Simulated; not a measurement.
Species: sum formula ZrOBr, net charge 0, doublet state. The spin state was set by rule; other spins were not relaxed. 
Geometry from a B3LYP-D3(BJ)/def2-TZVP optimisation:
```xyz
3

Zr     0.9179    -0.4032     0.1913
O      1.7141    -0.1749    -1.3322
Br    -1.4408     0.5007     0.0859
```
Charge 0, spin multiplicity 2.

Quantity: atomisation energy (electronic, to ground-state atoms), in kcal/mol. Valence correlation only, unless marked. Open shells are spin-unrestricted. Spin-orbit coupling is left out. The frozen core is the preceding noble-gas configuration, with the filled d and f shells of earlier blocks. In def2 rows, elements after Kr have scalar-relativistic effective core potentials. The coupled-cluster limit lacks core correlation, which all-electron functionals hold. CBS marks a two-point X^-3 extrapolation of the correlation energy; Hartree-Fock from the larger set. [CCSD(T)-MP2]/basis is that difference in the basis named.

```
level                                                                 program  atomisation energy (kcal/mol)
-------------------------------------------------------------  --------------  -----------------------------
r2SCAN-D3(BJ)/def2-TZVPD                                      unnamed + dftd3                              …
B97M-V/def2-TZVPD                                                     unnamed                              …
PBE0/def2-QZVPP                                                       unnamed                          282.7
HSE06-D4/def2-TZVPD                                           unnamed + dftd4                          281.8
HSE06/def2-TZVPD                                                      unnamed                          280.3
CAM-B3LYP-D3(BJ)/def2-TZVPD                                   unnamed + dftd3                              …
LC-wPBE-D3(BJ)/def2-TZVPD                                     unnamed + dftd3                          282.7
B2GP-PLYP-D3(BJ)/def2-TZVPD                                   unnamed + dftd3                          281.8
B2GP-PLYP/def2-TZVPD                                                  unnamed                          277.8
RI-MP2/CBS(def2-TZVPPD,def2-QZVPPD)+[CCSD(T)-MP2]/def2-TZVPPD         unnamed                              …
```

Q: Some entries are withheld; supply them.

A: 
- r2SCAN-D3(BJ)/def2-TZVPD, atomisation energy (kcal/mol): 289.9
- B97M-V/def2-TZVPD, atomisation energy (kcal/mol): 279.6
- CAM-B3LYP-D3(BJ)/def2-TZVPD, atomisation energy (kcal/mol): 275.5
- RI-MP2/CBS(def2-TZVPPD,def2-QZVPPD)+[CCSD(T)-MP2]/def2-TZVPPD, atomisation energy (kcal/mol): 280.0
